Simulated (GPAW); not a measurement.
**S/Ni(100): work function by functional and basis**

Wanted: work functions and dipole of S/Ni(100), with the cost of each level.

Method: GPAW, PAW setups; slab in vacuum, relaxation, in the first sound run; inputs show where later runs differ, in GPAW 26.7.0.

Most raw output is cut from this account.

### Step 1. The structure

The cell holds 5 atoms: 4 Ni and 1 S. Its edges and angles: a = 2.489 Å, b = 2.489 Å, c = 20.918 Å, α = 90.0°, β = 90.0°, γ = 90.0°. Vacuum lies along c.

### Step 2. Relaxation

Forces are removed first; all later runs use this geometry. The lowest 2 atoms are held at bulk positions and keep their forces.

File run.py:

```python
import json
import numpy as np
from ase import Atoms
from ase.constraints import FixAtoms
from ase.optimize import BFGS
from gpaw import GPAW, PW

slab = Atoms(
    ['Ni', 'Ni', 'Ni', 'Ni', 'S'],
    positions=[
        [1.24451, 1.24451, 7.00000],
        [0.00000, 0.00000, 8.76000],
        [1.24451, 1.24451, 10.52000],
        [0.00000, 0.00000, 12.28000],
        [1.24451, 1.24451, 13.91830]],
    cell=[[2.48902, 0.0, 0.0], [0.0, 2.48902, 0.0], [0.0, 0.0, 20.9183]],
    pbc=[True, True, False],
    magmoms=[0.7, 0.7, 0.7, 0.7, 0.0])

slab.calc = GPAW(mode=PW(400), xc='PBE', kpts={'size': (13, 13, 1), 'gamma': True},
                 occupations={'name': 'fermi-dirac', 'width': 0.1}, nbands='160%',
                 convergence={'density': 1e-05}, maxiter=200,
                 poissonsolver={'dipolelayer': 'xy'},
                 symmetry={'tolerance': 1e-3, 'extra_ids': [1, 1, 0, 0, 0]}, txt='slab.txt')
result = {}
slab.set_constraint(FixAtoms([0, 1]))
path = []
opt = BFGS(slab, maxstep=0.2)
opt.attach(lambda: path.append((slab.get_potential_energy(), slab.positions.tolist(), slab.get_forces().tolist())))
result['relaxed'] = bool(opt.run(fmax=0.03, steps=40))
result['path'] = path
energy = slab.get_potential_energy()
fermi = slab.calc.get_fermi_level()
v = slab.calc.get_electrostatic_potential().mean((0, 1)) - fermi
n = slab.calc.get_pseudo_density().mean((0, 1))
L = slab.cell[2, 2]
z = np.arange(len(v)) * L / len(v)
low, high = slab.positions[:, 2].min(), slab.positions[:, 2].max()
below, above = np.interp([low - 4.8, high + 4.8], z, v)
slopes = [np.interp(x, z, np.gradient(v, z)) for x in (low - 4.8, high + 4.8)]
eps = np.array([[slab.calc.get_eigenvalues(k, s) for k in range(len(slab.calc.get_ibz_k_points()))]
                for s in range(slab.calc.get_number_of_spins())]) - fermi
top, bottom = eps[eps < 0].max(), eps[eps > 0].min()
dipole = slab.get_dipole_moment()[2]
print(f'energy {energy:.4f} eV, Fermi level {fermi:.4f} eV, dipole {dipole:.5f} e A')
print(f'potential 4.8 A off the faces, from the Fermi level: lower {below:.4f} eV, upper {above:.4f} eV')
print(f'slope of the potential there: lower {slopes[0]:.5f}, upper {slopes[1]:.5f} eV/A')
print(f'nearest levels on the mesh: {top:.4f} and {bottom:.4f} eV')
print('magnetic moment', round(slab.get_magnetic_moment(), 3))
result.update(energy=energy, fermi=fermi, dipole=dipole, below=below, above=above, slopes=slopes, edges=[top, bottom],
              z=z.tolist(), v=v.tolist(), n=n.tolist(), positions=slab.positions.tolist(),
              forces=slab.get_forces(apply_constraint=False).tolist(), moments=slab.get_magnetic_moments().tolist())
json.dump(result, open('result.json', 'w'))
```

Command:

```
OMP_NUM_THREADS=1 OPENBLAS_NUM_THREADS=1 python run.py
```

It took 60 min on 1 thread of Arm Neoverse V1, shared host; peak memory 0.31 GiB.

Relaxation path:

```
step  energy less that of the first step (eV)  largest force (eV/Å)
   1                                   0.0000                0.3827
   2                                  -0.0036                0.3256
   3                                  -0.0121                0.0846
   4                                  -0.0125                0.0884
   5                                  -0.0138                0.1316
   6                                  -0.0154                0.1406
   7                                  -0.0168                0.0925
   8                                  -0.0175                0.0757
   9                                  -0.0176                0.0610
  10                                  -0.0176                0.0481
  11                                  -0.0176                0.0436
  12                                  -0.0175                0.0246
```

The atoms that moved most (Å):

```
atom     dx     dy     dz  length
 Ni4  0.000  0.000  0.090   0.090
  S5  0.000  0.000  0.074   0.074
 Ni3  0.000  0.000  0.012   0.012
```

The relaxed structure:

```cif
data_structure
_symmetry_space_group_name_H-M 'P 1'
_symmetry_Int_Tables_number 1
_cell_length_a 2.4890
_cell_length_b 2.4890
_cell_length_c 20.9183
_cell_angle_alpha 90.000
_cell_angle_beta 90.000
_cell_angle_gamma 90.000
_cell_volume 129.59
loop_
_atom_site_label
_atom_site_type_symbol
_atom_site_fract_x
_atom_site_fract_y
_atom_site_fract_z
_atom_site_occupancy
Ni1 Ni 0.50000 0.50000 0.33464 1
Ni2 Ni 0.00000 0.00000 0.41877 1
Ni3 Ni 0.50000 0.50000 0.50348 1
Ni4 Ni 0.00000 0.00000 0.59136 1
S5 S 0.50000 0.50000 0.66893 1
```

This step gave:

- dipole along the normal: 0.01839 e·Å
- levels nearest the Fermi level on the mesh: -0.001736, 3.71e-4 eV from the Fermi level
- upper work function: 4.425 eV
- lower work function: 4.961 eV
- site moments: 0.7855, 0.6929, 0.6481, 0.1748, 0.01595 μB
- sum of the site moments: 2.317 μB

The electrostatic potential energy of an electron (without an applied field's), less the Fermi level, planar mean by z:

z (Å), electrostatic potential energy of an electron (without an applied field's), less the Fermi level, planar mean (eV) and a bar from the least value:
```
      0.0        4.7 ##############################
      0.5        5.0 ##############################
      1.0        5.0 ##############################
      1.5        5.0 ##############################
      2.0        5.0 ##############################
      2.5        5.0 ##############################
      3.0        5.0 ##############################
      3.5        5.0 ##############################
      4.0        4.9 ##############################
      4.5        4.9 ##############################
      5.0        4.7 ##############################
      5.5        4.1 #############################
      6.0        1.8 ###########################
      6.5       -6.0 ####################
      7.0      -15.6 ############
      7.5       -6.5 ####################
      8.0       -2.6 #######################
      8.5      -12.4 ###############
      9.0      -12.9 ##############
      9.5       -2.7 #######################
     10.0       -5.9 ####################
     10.5      -15.6 ############
     11.0       -7.2 ###################
     11.5       -1.6 ########################
     12.0       -9.8 #################
     12.5      -15.6 ############
     13.0       -6.3 ####################
     13.5      -11.5 ################
     14.0      -29.4 
     14.5       -9.1 ##################
     15.0        1.5 ###########################
     15.5        3.8 #############################
     16.0        4.3 #############################
     16.5        4.4 ##############################
     17.0        4.4 ##############################
     17.5        4.4 ##############################
     18.0        4.4 ##############################
     18.5        4.4 ##############################
     19.0        4.4 ##############################
     19.5        4.4 ##############################
     20.0        4.4 ##############################
     20.5        4.4 ##############################
```

The pseudo valence density, planar mean by z:

z (Å), pseudo valence density, planar mean (e/Å³) and a bar:
```
     0.00       0.00 
     0.64       0.00 
     1.07       0.00 
     1.71       0.00 
     2.13       0.00 
     2.77       0.00 
     3.42       0.00 
     3.84       0.00 
     4.48       0.00 
     5.12       0.01 
     5.55       0.04 
     6.19       0.21 ##
     6.62       1.33 ############
     7.26       2.19 ####################
     7.90       0.37 ###
     8.32       1.10 ##########
     8.96       2.55 #######################
     9.61       0.37 ###
    10.03       0.84 #######
    10.67       2.94 ##########################
    11.10       0.63 ######
    11.74       0.51 #####
    12.38       3.36 ##############################
    12.81       1.13 ##########
    13.45       0.57 #####
    14.09       0.52 #####
    14.51       0.49 ####
    15.16       0.10 #
    15.58       0.03 
    16.22       0.00 
    16.86       0.00 
    17.29       0.00 
    17.93       0.00 
    18.57       0.00 
    19.00       0.00 
    19.64       0.00 
    20.06       0.00 
    20.70       0.00
```

Site moment by atom:

| atom | site moment (μB) |
| --- | --- |
| Ni1 | 0.786 |
| Ni2 | 0.693 |
| Ni3 | 0.648 |
| Ni4 | 0.175 |
| S5 | 0.016 |

The relaxation lowered the energy of the cell by 0.0175 eV (energies extrapolated to zero smearing; the optimiser's log prints free energies). The largest force left on a free atom is 0.025 eV/Å.

### Step 3. Plane waves, PBE

With the geometry fixed, the planar mean of the potential gives the vacuum level on each side.

This step: GPAW, PAW setups; slab in vacuum (GPAW 26.7.0).

run.py, as its differences from that of step 2:

```diff
@@ -3,4 +3,2 @@
 from ase import Atoms
-from ase.constraints import FixAtoms
-from ase.optimize import BFGS
 from gpaw import GPAW, PW
@@ -12,5 +10,5 @@
         [0.00000, 0.00000, 8.76000],
-        [1.24451, 1.24451, 10.52000],
-        [0.00000, 0.00000, 12.28000],
-        [1.24451, 1.24451, 13.91830]],
+        [1.24451, 1.24451, 10.53184],
+        [-0.00000, -0.00000, 12.37019],
+        [1.24451, 1.24451, 13.99278]],
     cell=[[2.48902, 0.0, 0.0], [0.0, 2.48902, 0.0], [0.0, 0.0, 20.9183]],
@@ -23,10 +21,4 @@
                  poissonsolver={'dipolelayer': 'xy'},
-                 symmetry={'tolerance': 1e-3, 'extra_ids': [1, 1, 0, 0, 0]}, txt='slab.txt')
+                 symmetry={'tolerance': 1e-3}, txt='slab.txt')
 result = {}
-slab.set_constraint(FixAtoms([0, 1]))
-path = []
-opt = BFGS(slab, maxstep=0.2)
-opt.attach(lambda: path.append((slab.get_potential_energy(), slab.positions.tolist(), slab.get_forces().tolist())))
-result['relaxed'] = bool(opt.run(fmax=0.03, steps=40))
-result['path'] = path
 energy = slab.get_potential_energy()
```

It took 6.1 min on 1 thread; peak memory 0.3 GiB.

Numbers from this step:

```
dipole along the normal                    : 0.01840 e·Å
levels nearest the Fermi level on the mesh : -0.001777, 3.42e-4 eV from the Fermi level
site moments                               : 0.7856, 0.6929, 0.6481, 0.1748, 0.01596 μB
```

The electrostatic potential energy of an electron (without an applied field's), less the Fermi level, planar mean by z:

| z (Å) | electrostatic potential energy of an electron (without an applied field's), less the Fermi level, planar mean (eV) |
| --- | --- |
| 0.0 | 4.69 |
| 0.5 | 4.96 |
| 1.0 | 4.96 |
| 1.5 | 4.96 |
| 2.0 | 4.96 |
| 2.5 | 4.96 |
| 3.0 | 4.96 |
| 3.5 | 4.96 |
| 4.0 | 4.94 |
| 4.5 | 4.89 |
| 5.0 | 4.72 |
| 5.5 | 4.09 |
| 6.0 | 1.82 |
| 6.5 | -6.02 |
| 7.0 | -15.6 |
| 7.5 | -6.49 |
| 8.0 | -2.61 |
| 8.5 | -12.4 |
| 9.0 | -12.9 |
| 9.5 | -2.74 |
| 10.0 | -5.92 |
| 10.5 | -15.6 |
| 11.0 | -7.17 |
| 11.5 | -1.62 |
| 12.0 | -9.84 |
| 12.5 | -15.6 |
| 13.0 | -6.27 |
| 13.5 | -11.5 |
| 14.0 | -29.4 |
| 14.5 | -9.11 |
| 15.0 | 1.49 |
| 15.5 | 3.84 |
| 16.0 | 4.31 |
| 16.5 | 4.40 |
| 17.0 | 4.42 |
| 17.5 | 4.42 |
| 18.0 | 4.42 |
| 18.5 | 4.43 |
| 19.0 | 4.43 |
| 19.5 | 4.43 |
| 20.0 | 4.43 |
| 20.5 | 4.43 |

The pseudo valence density, planar mean oscillates, so the rows of the table below give means over windows of 1.71 Å about each position, cut where the curve ends. Its maxima inside the range that stand out by 2 % of the span (Å: e/Å³): 7.0: 3.30, 8.8: 3.35, 10.5: 3.23, 12.4: 3.36, 13.7: 0.622. Its minima: 7.9: 0.371, 9.6: 0.366, 11.5: 0.341, 13.2: 0.505.

Table of pseudo valence density, planar mean by z; means over each step:

z (Å), pseudo valence density, planar mean (e/Å³) and a bar:
```
     2.56       0.00 
     4.28       0.00 
     5.98       0.47 #########
     7.70       1.43 #############################
     9.41       1.43 #############################
    11.12       1.39 ############################
    12.82       1.49 ##############################
    14.54       0.38 ########
    16.25       0.01 
    17.96       0.00
```

Force by atom:

```
atom  x (eV/Å)  y (eV/Å)  z (eV/Å)   size
 Ni1     0.000     0.000     0.260  0.260
 Ni2     0.000     0.000    -0.257  0.257
 Ni3     0.000     0.000    -0.025  0.025
 Ni4     0.000     0.000     0.013  0.013
  S5     0.000     0.000     0.008  0.008
```

The potential is flat to 4.4e-4 eV/Å where it is read, so the vacuum is wide enough.

### Step 4. Self-consistent run: xc = "vdW-DF2"

The same geometry under vdW-DF2, to see how far the functional moves the levels against the vacuum (the van der Waals functionals take revPBE setups).

run.py, as its differences from that of step 3:

```diff
@@ -17,3 +17,3 @@
 
-slab.calc = GPAW(mode=PW(400), xc='PBE', kpts={'size': (13, 13, 1), 'gamma': True},
+slab.calc = GPAW(mode=PW(400), xc='vdW-DF2', kpts={'size': (13, 13, 1), 'gamma': True},
                  occupations={'name': 'fermi-dirac', 'width': 0.1}, nbands='160%',
```

The job ended after 6.8 min (1 thread; peak memory 0.38 GiB).

This step gave:

```
dipole along the normal                    : 0.01768 e·Å
levels nearest the Fermi level on the mesh : -0.005332, 0.001931 eV from the Fermi level
upper work function                        : 4.799 eV
lower work function                        : 5.314 eV
site moments                               : 0.7186, 0.6410, 0.5873, 0.1549, 0.01481 μB
sum of the site moments                    : 2.117 μB
```

The electrostatic potential energy of an electron (without an applied field's), less the Fermi level, planar mean oscillates, so the rows of the table below give means over windows of 1.71 Å about each position, cut where the curve ends. Its maxima inside the range that stand out by 2 % of the span (Å: eV): 7.9: -2.27, 9.6: -2.28, 11.4: -1.68, 13.1: -5.51. Its minima: 7.0: -15.5, 8.8: -15.9, 10.6: -15.7, 12.4: -16.4, 14.0: -29.5.

Table of electrostatic potential energy of an electron (without an applied field's), less the Fermi level, planar mean by z; means over each step:

```csv
z (Å),"electrostatic potential energy of an electron (without an applied field's), less the Fermi level, planar mean (eV)"
0.85,5.29
2.56,5.31
4.28,5.22
5.98,-0.407
7.70,-8.31
9.41,-8.35
11.12,-7.94
12.82,-11.2
14.54,-10.7
16.25,4.61
17.96,4.80
19.66,4.80
```

Pseudo valence density, planar mean against z:

| z (Å) | pseudo valence density, planar mean (e/Å³) |
| --- | --- |
| 3.5 | 2.7e-4 |
| 4.0 | 9.0e-4 |
| 4.5 | 0.00294 |
| 5.0 | 0.00985 |
| 5.5 | 0.0325 |
| 6.0 | 0.120 |
| 6.5 | 0.870 |
| 7.0 | 3.19 |
| 7.5 | 0.881 |
| 8.0 | 0.425 |
| 8.5 | 2.20 |
| 9.0 | 2.33 |
| 9.5 | 0.436 |
| 10.0 | 0.773 |
| 10.5 | 3.18 |
| 11.0 | 1.05 |
| 11.5 | 0.338 |
| 12.0 | 1.49 |
| 12.5 | 2.85 |
| 13.0 | 0.622 |
| 13.5 | 0.585 |
| 14.0 | 0.537 |
| 14.5 | 0.500 |
| 15.0 | 0.164 |
| 15.5 | 0.0366 |
| 16.0 | 0.00753 |
| 16.5 | 0.00172 |
| 17.0 | 3.9e-4 |
| 17.5 | 8.4e-5 |

Site moment by atom:

| atom | site moment (μB) |
| --- | --- |
| Ni1 | 0.719 |
| Ni2 | 0.641 |
| Ni3 | 0.587 |
| Ni4 | 0.155 |
| S5 | 0.015 |

Force by atom:

```csv
atom,x (eV/Å),y (eV/Å),z (eV/Å),size
Ni1,0.000,0.000,-0.502,0.502
Ni2,0.000,0.000,-0.231,0.231
Ni3,0.000,0.000,0.012,0.012
Ni4,0.000,0.000,-0.242,0.242
S5,0.000,0.000,0.963,0.963
```

The upper face's work function is 4.799 eV, against 4.425 eV in the first plane-wave PBE run at this geometry.

### Step 5. OptPBE vdW: xc = "optPBE-vdW"

The same geometry under optPBE-vdW, to see how far the functional moves the levels against the vacuum (the van der Waals functionals take revPBE setups).

run.py, as its differences from that of step 4:

```diff
@@ -17,3 +17,3 @@
 
-slab.calc = GPAW(mode=PW(400), xc='vdW-DF2', kpts={'size': (13, 13, 1), 'gamma': True},
+slab.calc = GPAW(mode=PW(400), xc='optPBE-vdW', kpts={'size': (13, 13, 1), 'gamma': True},
                  occupations={'name': 'fermi-dirac', 'width': 0.1}, nbands='160%',
```

Elapsed: 8.3 min, on 1 thread; peak memory 0.38 GiB.

Numbers from this step:

```yaml
dipole_along_the_normal: 0.01567 e·Å
levels_nearest_the_fermi_level_on_the_mesh: -0.003344, 0.001515 eV from the Fermi level
upper_work_function: 4.668 eV
lower_work_function: 5.124 eV
site_moments: 0.7508, 0.6604, 0.6114, 0.1599, 0.01522 μB
sum_of_the_site_moments: 2.198 μB
```

The upper face's work function is 4.668 eV, against 4.425 eV in the first plane-wave PBE run at this geometry.

### Step 6. Self-consistent run: xc = "RPBE"

The same geometry under RPBE, to see how far the functional moves the levels against the vacuum.

run.py, as its differences from that of step 5:

```diff
@@ -17,3 +17,3 @@
 
-slab.calc = GPAW(mode=PW(400), xc='optPBE-vdW', kpts={'size': (13, 13, 1), 'gamma': True},
+slab.calc = GPAW(mode=PW(400), xc='RPBE', kpts={'size': (13, 13, 1), 'gamma': True},
                  occupations={'name': 'fermi-dirac', 'width': 0.1}, nbands='160%',
```

The job ended after 6.4 min (1 thread; peak memory 0.3 GiB).

This step gave:

```
dipole along the normal                    : 0.01632 e·Å
levels nearest the Fermi level on the mesh : -0.001085, 0.002595 eV from the Fermi level
upper work function                        : 4.319 eV
lower work function                        : 4.795 eV
site moments                               : 0.7928, 0.7017, 0.6613, 0.1865, 0.01747 μB
sum of the site moments                    : 2.360 μB
```

Electrostatic potential energy of an electron (without an applied field's), less the Fermi level, planar mean against z:

```csv
z (Å),"electrostatic potential energy of an electron (without an applied field's), less the Fermi level, planar mean (eV)"
0.0,4.56
0.5,4.79
1.0,4.79
1.5,4.79
2.0,4.79
2.5,4.79
3.0,4.79
3.5,4.79
4.0,4.77
4.5,4.72
5.0,4.54
5.5,3.91
6.0,1.65
6.5,-6.17
7.0,-15.7
7.5,-6.65
8.0,-2.77
8.5,-12.6
9.0,-13.0
9.5,-2.91
10.0,-6.08
10.5,-15.8
11.0,-7.32
11.5,-1.78
12.0,-9.98
12.5,-15.7
13.0,-6.39
13.5,-11.6
14.0,-29.5
14.5,-9.18
15.0,1.41
15.5,3.73
16.0,4.20
16.5,4.29
17.0,4.31
17.5,4.32
18.0,4.32
18.5,4.32
19.0,4.32
19.5,4.32
20.0,4.32
20.5,4.32
```

The upper face's work function is 4.319 eV, against 4.425 eV in the first plane-wave PBE run at this geometry.

### Step 7. Self-consistent run: xc = "revPBE"

The same geometry under revPBE, to see how far the functional moves the levels against the vacuum.

run.py, as its differences from that of step 6:

```diff
@@ -17,3 +17,3 @@
 
-slab.calc = GPAW(mode=PW(400), xc='RPBE', kpts={'size': (13, 13, 1), 'gamma': True},
+slab.calc = GPAW(mode=PW(400), xc='revPBE', kpts={'size': (13, 13, 1), 'gamma': True},
                  occupations={'name': 'fermi-dirac', 'width': 0.1}, nbands='160%',
```

Run time: 6.3 min. Hardware: 1 thread; peak memory 0.3 GiB.

Numbers from this step:

| Item | Value |
| --- | --- |
| dipole along the normal | 0.01703 e·Å |
| levels nearest the Fermi level on the mesh | -0.001038, 0.001605 eV from the Fermi level |
| upper work function | 4.321 eV |
| lower work function | 4.817 eV |
| site moments | 0.7908, 0.6993, 0.6578, 0.1834, 0.01709 μB |
| sum of the site moments | 2.348 μB |

The upper face's work function is 4.321 eV, against 4.425 eV in the first plane-wave PBE run at this geometry.

(Continued in part 2 of 2.)

[Logs are printed without paths, hosts, clocks, repeated set-up lines and the standing remarks that a program may print on its own settings, such as how far it seeks lower states.]

[Hosts, paths, dates, database ids (printed as entryN), source tags and the programs' standing remarks are cut or masked in the printed files.]
